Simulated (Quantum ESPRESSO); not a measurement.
# GaN (F-43m): a worked LO-TO splitting

How high does the longitudinal optical mode of GaN (F-43m) lie, given the transverse one, the Born charge and ε∞?

Calculated with Quantum ESPRESSO 7.5; DFT LDA, scalar-relativistic, plane waves, PseudoDojo norm-conserving pseudopotentials.

## (1) The relaxed structure

The structure is cubic, space group F-43m (No. 216). Conventional cell: a = 4.453 Å, b = 4.453 Å, c = 4.453 Å, α = 90.00°, β = 90.00°, γ = 90.00°. Ga has 4 N at 1.93 Å nearest. N has 4 Ga at 1.93 Å nearest. Farther neighbours and most contacts between anions are not listed.

This is the cell after its relaxation at this level of theory, not the database cell from which that began.

## (2) What the response run gave

A linear-response run on the relaxed cell, with the response to an electric field; only its zone-centre results are used. Cutoff 92 Ry, k mesh 12×12×12.

The program printed:

```text
[banners, grids, parts of the stress and lines that vanish by symmetry left out]
Program PHONON v.7.5
     Reading xml data from directory:

[...]
Exchange-correlation= PW
                           (   1   4   0   0   0   0   0)
[...]
kinetic-energy cut-off    =      92.0000  Ry
     charge density cut-off    =     368.0000  Ry
     convergence threshold     =      1.0E-18
[...]
Exchange-correlation= PW
                           (   1   4   0   0   0   0   0)
[...]
q = (   0.0000000   0.0000000   0.0000000 )
     25 Sym.Ops. (with q -> -q+G )
     G cutoff =  660.0200  (  17933 G-vectors)     FFT grid: ( 40, 40, 40)
     number of k points=    72
[...]
Mode symmetry, T_d (-43m)  point group:
[...]
Dielectric constant
[...]
End of electric fields calculation
          Dielectric constant in cartesian axis
          (       5.764066892      -0.000000000       0.000000000 )
          (      -0.000000000       5.764066892      -0.000000000 )
          (      -0.000000000      -0.000000000       5.764066892 )
          Effective charges (d Force / dE) in cartesian axis without acoustic sum rule applied (asr)
           atom    1  Ga    Mean Z*:        2.64527
      Ex  (        2.64527       -0.00000       -0.00000 )
      Ey  (       -0.00000        2.64527        0.00000 )
      Ez  (       -0.00000        0.00000        2.64527 )
           atom    2  N     Mean Z*:       -2.64579
      Ex  (       -2.64579        0.00000        0.00000 )
      Ey  (        0.00000       -2.64579       -0.00000 )
      Ez  (       -0.00000       -0.00000       -2.64579 )
          Effective charges Sum: Mean:       -0.00052
[...]
Effective charges (d Force / dE) in cartesian axis with asr applied:
           atom    1  Ga    Mean Z*:        2.64553
[...]
atom    2  N     Mean Z*:       -2.64553
[...]
Representation #   1 modes #   1   2   3
[...]
End of self-consistent calculation
     Convergence has been achieved
     Representation #   2 modes #   4   5   6
[...]
End of self-consistent calculation
     Convergence has been achieved
[...]
Dielectric constant in cartesian axis
          (       5.764066892      -0.000000000       0.000000000 )
          (      -0.000000000       5.764066892      -0.000000000 )
          (      -0.000000000      -0.000000000       5.764066892 )
          Effective charges (d Force / dE) in cartesian axis without acoustic sum rule applied (asr)
           atom    1  Ga    Mean Z*:        2.64527
      Ex  (        2.64527       -0.00000       -0.00000 )
      Ey  (       -0.00000        2.64527        0.00000 )
      Ez  (       -0.00000        0.00000        2.64527 )
           atom    2  N     Mean Z*:       -2.64579
      Ex  (       -2.64579        0.00000        0.00000 )
      Ey  (        0.00000       -2.64579       -0.00000 )
      Ez  (       -0.00000       -0.00000       -2.64579 )
          Effective charges Sum: Mean:       -0.00052
[...]
Effective charges (d Force / dE) in cartesian axis with asr applied:
           atom    1  Ga    Mean Z*:        2.64553
[...]
atom    2  N     Mean Z*:       -2.64553
[...]
q = (    0.000000000   0.000000000   0.000000000 )
[...]
freq (    1) =       0.041894 [THz] =       1.397444 [cm-1]
     freq (    2) =       0.041894 [THz] =       1.397444 [cm-1]
     freq (    3) =       0.041894 [THz] =       1.397444 [cm-1]
     freq (    4) =      16.606316 [THz] =     553.927071 [cm-1]
     freq (    5) =      16.606316 [THz] =     553.927071 [cm-1]
     freq (    6) =      16.606316 [THz] =     553.927071 [cm-1]
[...]
Mode symmetry, T_d (-43m)  point group:
     freq (   1-   3) =          1.4  [cm-1]   --> T_2  G_15 P_4   I+R
     freq (   4-   6) =        553.9  [cm-1]   --> T_2  G_15 P_4   I+R

   JOB DONE.
```

```
                       quantity   value
             cell volume Ω (Å³)  22.072
                 mass of Ga (u)  69.723
                  mass of N (u)  14.007
     Born charge of Ga, raw (e)   2.645
      Born charge of N, raw (e)  -2.646
                             ε∞   5.764
ω(TO) after the sum rule (cm⁻¹)   553.9
```

## (3) The calculation

The charges must sum to zero over the cell; taking off their mean, 0.000 e, leaves Z* = 2.646 e on Ga. In the polar mode Ga moves against N, so the reduced mass is μ = 69.72 × 14.01 / 83.73 = 11.664 u.

A longitudinal wave builds up a field that adds to the restoring force: ω(LO)² = ω(TO)² + 4π Z*² / (μ Ω ε∞), in Hartree atomic units. With μ = 21262 electron masses and Ω = 148.95 bohr³ the second term is 4.8180e-06 Ha², or 232079 cm⁻² (1 Ha = 219474.6 cm⁻¹).

So ω(LO) = √(306827 + 232079) = 734.1 cm⁻¹, and by the Lyddane-Sachs-Teller relation ε₀ = ε∞ (ω(LO)/ω(TO))² = 10.12.

## (4) Check against the program

The analysis program adds the same non-analytic term to the full matrix, here for q along (1 0 0).

The program printed:

```text
[banner, memory and clock lines left out]
Program DYNMAT v.7.5

     Reading Dynamical Matrix from file g.dyn
     ...Force constants read
     ...epsilon and Z* read

     Polarizability (A^3 units)
     multiply by 0.386395 for Clausius-Mossotti correction
         8.367870   -0.000000   -0.000000
        -0.000000    8.367870   -0.000000
         0.000000   -0.000000    8.367870

     IR activities are in (D/A)^2/amu units

# mode   [cm-1]    [THz]      IR
    1     -0.00   -0.0000    0.0000
    2     -0.00   -0.0000    0.0000
    3      0.00    0.0000    0.0000
    4    553.92   16.6061   13.8438
    5    553.92   16.6061   13.8438
    6    734.10   22.0078   13.8438
```

ε₀ comes from the program's run without a direction of q.

```
    quantity  by hand  program
ω(LO) (cm⁻¹)    734.1    734.1
          ε₀    10.12    10.12
```

## (5) What came out

| Item | Value |
| --- | --- |
| TO mode | 553.9 cm⁻¹ |
| LO mode | 734.1 cm⁻¹ |
| static dielectric constant | 10.12 |

What this shows: The LO mode of GaN (F-43m) lies at 734 cm⁻¹, 180 cm⁻¹ above the TO mode; the formula meets the program within 0.1 cm⁻¹, as it must for a cubic crystal with one polar mode. ω(LO)² − ω(TO)² goes with Z*²/ε∞: an error of 5 % in ε∞ would move the LO mode by 7.6 cm⁻¹, and semilocal functionals tend to overestimate ε∞. These are harmonic values at zero temperature, at the volume of this functional, for the structure held cubic; stability elsewhere in the zone is no part of this calculation.

Measured cost of this study's runs, whether or not they are used above (LDA, GaN, 2 atoms), on shared hosts:

| program | run | k-mesh | cutoff | hardware | runs | wall time |
| --- | --- | --- | --- | --- | --- | --- |
| Quantum ESPRESSO's pw.x | SCF | 8×8×8 | 92 Ry | 4 MPI ranks of Intel Xeon Platinum 8375C at 2.90GHz (Ice Lake) | 1 | 3.9 s |
| Quantum ESPRESSO's pw.x | cell relaxation | 10×10×10 | 110 Ry | 4 MPI ranks of Intel Xeon Platinum 8375C at 2.90GHz (Ice Lake) | 1 | 32 s |
| Quantum ESPRESSO's pw.x | SCF | 12×12×12 | 92 Ry | 4 MPI ranks of Intel Xeon Platinum 8375C at 2.90GHz (Ice Lake) | 5 | 8 to 12 s each |
| Quantum ESPRESSO's ph.x | phonons by linear response | 12×12×12 | 92 Ry | 4 MPI ranks of Intel Xeon Platinum 8375C at 2.90GHz (Ice Lake) | 5 | 2.1 to 3.6 min each |
| Quantum ESPRESSO's dynmat.x | zone-centre modes, IR and Raman | 12×12×12 | 92 Ry | 1 thread of Intel Xeon Platinum 8375C at 2.90GHz (Ice Lake) | 2 | 0.58 to 0.59 s each |

Each time is that of one step. Some steps read the files of earlier runs, which need not all be listed here.

[Host names and launcher messages were left out of these logs when they were recorded.]

[Logs are printed without paths, hosts, clocks, repeated set-up lines and the standing remarks that a program may print on its own settings, such as how far it seeks lower states.]

[Hosts, paths, dates, database ids (printed as entryN), source tags and the programs' standing remarks are cut or masked in the printed files.]
